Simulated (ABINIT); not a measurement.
Planning a run of ABINIT 10.8.3 on BN (P6_3/mmc). The input:

```
acell 3*1.0 Angstrom
rprim 
  2.503989999987 0.000000000003 0.000000000000
  -1.251994999996 2.168518950810 0.000000000000
  0.000000000000 0.000000000000 6.661200000000
ntypat 2
znucl 5 7
natom 4
typat 1 1 2 2
xred 
  0.333333333333 0.666666666667 0.250000000000
  0.666666666667 0.333333333333 0.750000000000
  0.333333333333 0.666666666667 0.750000000000
  0.666666666667 0.333333333333 0.250000000000
pp_dirpath "pseudos"
pseudos "B.upf, N.upf"
ecut 36
ngkpt 6 6 2
nshiftk 1
shiftk 0 0 0
kptopt 1
chksymbreak 0
irdden 1
istwfk *1
nband 123
prtvol 0
optdriver 6
gwr_task "HDIAGO"
paral_kgb 0
occopt 1
indata_prefix "in"
outdata_prefix "out"
tmpdata_prefix "tmp"
```

```sh
OMP_NUM_THREADS=1 mpirun -n 8 abinit run.abi > log
```

Question: How long will it take on 8 MPI ranks of Arm Neoverse N1, shared host, and how much memory?

It took 1.7 min; on shared hardware allow 52 s to 3.5 min. Peak host memory was 3.2 GiB.

[Paths, hosts, dates, memory and timing lines, banners, echoed tables and standing remarks are left out of the program output.]

[Logs are printed without paths, hosts, clocks, repeated set-up lines and the standing remarks that a program may print on its own settings, such as how far it seeks lower states.]

[Runs of the session that timed out or met a known fault of the program may be left out.]

[Hosts, paths, dates, database ids (printed as entryN), source tags and the programs' standing remarks are cut or masked in the printed files.]

[G0W0 gaps are taken among the corrected bands and points alone; a level outside them can change the order at an edge.]

[Where the unnamed code stands beside ABINIT at settings called matched, ABINIT's density can come from a denser mesh and the files from another edition; pairs whose starting gaps differed by over 0.03 eV were left out, so agreement reads better than it is.]
